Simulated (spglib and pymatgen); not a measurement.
K₂NaBiCl₆ in Fm-3m

Space group Fm-3m (No. 225); a = b = c = 10.898 Å, α = β = γ = 90.00°

| atom | site | symmetry | x | y | z |
|---|---|---|---|---|---|
| K | 8c | -43m | 0.2500 | 0.2500 | 0.2500 |
| Na | 4b | m-3m | 0.5000 | 0.5000 | 0.5000 |
| Bi | 4a | m-3m | 0.0000 | 0.0000 | 0.0000 |
| Cl | 24e | 4m.m | 0.0000 | 0.0000 | 0.2485 |

Task: Expand the sites to the full conventional cell.

Result: 40 atoms, in fractional coordinates:

```tsv
atom	x	y	z
K	0.2500	0.2500	0.2500
K	0.2500	0.2500	0.7500
K	0.2500	0.7500	0.2500
K	0.2500	0.7500	0.7500
K	0.7500	0.2500	0.2500
K	0.7500	0.2500	0.7500
K	0.7500	0.7500	0.2500
K	0.7500	0.7500	0.7500
Na	0.0000	0.0000	0.5000
Na	0.0000	0.5000	0.0000
Na	0.5000	0.0000	0.0000
Na	0.5000	0.5000	0.5000
Bi	0.0000	0.0000	0.0000
Bi	0.0000	0.5000	0.5000
Bi	0.5000	0.0000	0.5000
Bi	0.5000	0.5000	0.0000
Cl	0.0000	0.0000	0.2485
Cl	0.0000	0.0000	0.7515
Cl	0.0000	0.2485	0.0000
Cl	0.0000	0.2515	0.5000
Cl	0.0000	0.5000	0.2515
Cl	0.0000	0.5000	0.7485
Cl	0.0000	0.7485	0.5000
Cl	0.0000	0.7515	0.0000
Cl	0.2485	0.0000	0.0000
Cl	0.2485	0.5000	0.5000
Cl	0.2515	0.0000	0.5000
Cl	0.2515	0.5000	0.0000
Cl	0.5000	0.0000	0.2515
Cl	0.5000	0.0000	0.7485
Cl	0.5000	0.2485	0.5000
Cl	0.5000	0.2515	0.0000
Cl	0.5000	0.5000	0.2485
Cl	0.5000	0.5000	0.7515
Cl	0.5000	0.7485	0.0000
Cl	0.5000	0.7515	0.5000
Cl	0.7485	0.0000	0.5000
Cl	0.7485	0.5000	0.0000
Cl	0.7515	0.0000	0.0000
Cl	0.7515	0.5000	0.5000
```

Coordinates from mp-1110896 of the Materials Project (computed, not measured). Analysis: spglib and pymatgen, 0.01 Å.
